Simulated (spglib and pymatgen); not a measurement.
A powder of Ba₂EuNbO₆ is cubic.

Simulated powder pattern, Co Kα, λ = 1.79026 Å (kinematic, ideal powder, no thermal factors, no anomalous dispersion; the 18 strongest lines at most, above 1 %, up to 2θ = 90°):

| 2θ (°) | I/Imax (%) |
|---|---|
| 20.68 | 1.8 |
| 34.09 | 100 |
| 40.21 | 2.1 |
| 42.08 | 2.1 |
| 48.98 | 29 |
| 53.71 | 1.3 |
| 61.02 | 39 |
| 71.78 | 18 |
| 81.91 | 18 |

Assign Miller indices and find the cell.

With 1/d² = (h² + k² + l²)/a², the values of sin²θ stand in the ratios 3 : 8 : 11 : 12 : 16 : 19 : 24 : 32 : 40. Centring F, a = 8.637 Å, b = 8.637 Å, c = 8.637 Å, α = 90.00°, β = 90.00°, γ = 90.00°. Lines: 20.68° (111), 34.09° (220), 40.21° (311), 42.08° (222), 48.98° (400), 53.71° (331), 61.02° (422), 71.78° (440), 81.91° (620). The structure behind the pattern has space group Fm-3m (No. 225); the lines alone need not fix it.

Structure: Materials Project mp-22279, relaxed with DFT. Worked out with spglib and pymatgen to 0.01 Å.
